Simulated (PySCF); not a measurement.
Gas-phase reaction: 2 CH₃I + 2 C₂H₃ (vinyl) → I₂ + 3 C₂H₄

Energies from PySCF, thermal terms from the rigid-rotor harmonic-oscillator model, ideal gas at 1 bar. † marks an energy on the PBE0/def2-TZVP geometry and frequencies; other levels use their own. Open shells (unrestricted): C₂H₃ (vinyl) (multiplicity 2); the rest are closed-shell singlets. B3LYP is the form with VWN-RPA correlation. I: scalar-relativistic def2 core potential, no spin-orbit coupling. The harmonic model lacks anharmonicity and excited electronic states, which grow with temperature; levels with a mode under 35 cm⁻¹ are left out.

ΔH° and ΔS° at 298 K: B3LYP/def2-TZVP† -390 kJ, -57 J/K; PBE0/def2-SVP† -375 kJ, -57 J/K; PBE0/def2-TZVP -373 kJ, -57 J/K.

### Question
With the heat capacities included, give log10 K (1 bar) at 500, 600, 800, 1000, 1200 K from B3LYP/def2-TZVP†, PBE0/def2-SVP†, PBE0/def2-TZVP.

### Answer
| T (K) | B3LYP/def2-TZVP† | PBE0/def2-SVP† | PBE0/def2-TZVP |
|---|---|---|---|
| 500 | 37.6 | 36.1 | 35.9 |
| 600 | 30.8 | 29.5 | 29.4 |
| 800 | 22.3 | 21.3 | 21.2 |
| 1000 | 17.1 | 16.3 | 16.2 |
| 1200 | 13.7 | 13.0 | 12.9 |
